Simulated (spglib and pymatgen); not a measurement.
An unreduced description of a crystal follows.

```yaml
crystal:
  lattice:
    - [6.36360, 0.00000, 6.36360]
    - [0.00000, 6.36360, 0.00000]
    - [-6.36360, 6.36360, 0.00000]
  atoms:
    - { symbol: I, position: [0.24767, 0.43650, 0.03243] }
    - { symbol: I, position: [0.24767, 0.43650, 0.54487] }
    - { symbol: I, position: [0.73523, 0.46138, 0.51999] }
    - { symbol: I, position: [0.73523, 0.43650, 0.03243] }
    - { symbol: Sn, position: [0.49145, 0.19272, 0.03243] }
```

### Question
What is the symmetry of this crystal? Give space group, standard cell and sites.

### Answer
Cubic, point group -43m, Pearson symbol cP5; the primitive cell holds 5 atoms. Sites, in one of the equivalent choices of origin:

Space group P-43m (No. 215); a = b = c = 6.364 Å, α = β = γ = 90.00°

| atom | site | symmetry | x | y | z |
|---|---|---|---|---|---|
| Sn | 1a | -43m | 0.0000 | 0.0000 | 0.0000 |
| I | 4e | .3m | 0.2438 | 0.2438 | 0.2438 |

The structure is the DFT-relaxed one (GGA, GGA+U or r2SCAN) of Materials Project entry mp-571436. Analysis: spglib and pymatgen, 0.01 Å.
